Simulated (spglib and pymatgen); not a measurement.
A powder of DyCrO$_{4}$ is tetragonal.

Simulated powder pattern, Ag Kα, λ = 0.560885 Å (kinematic, ideal powder, no thermal factors, no anomalous dispersion; the 18 strongest lines at most, above 1 %, up to 2θ = 30°):

```csv
2θ (°),I/Imax (%)
6.86,36
9.05,100
11.36,14
12.14,75
12.82,24
14.55,16
16.14,11
17.16,15
17.69,69
18.16,18
20.33,17
21.91,21
22.63,15
23.35,7.9
24.42,13
25.46,17
28.60,14
29.17,14
```

Problem. What lattice and cell parameters give these lines?

Solution. Centring I, a = 7.107 Å, b = 7.107 Å, c = 6.244 Å, α = 90.00°, β = 90.00°, γ = 90.00°. Lines: 6.86° (101), 9.05° (200), 11.36° (211), 12.14° (112), 12.82° (220), 14.55° (301), 16.14° (103), 17.16° (321), 17.69° (312), 18.16° (400), 20.33° (420), 21.91° (332), 22.63° (204), 23.35° (431)+(501), 24.42° (224), 25.46° (512), 28.60° (532), 29.17° (424). The structure behind the pattern has space group I4₁/amd, origin choice 1 (No. 141); the lines alone need not fix it.

Structure: Materials Project mp-18754, relaxed with DFT. Analysis: spglib and pymatgen, 0.01 Å.
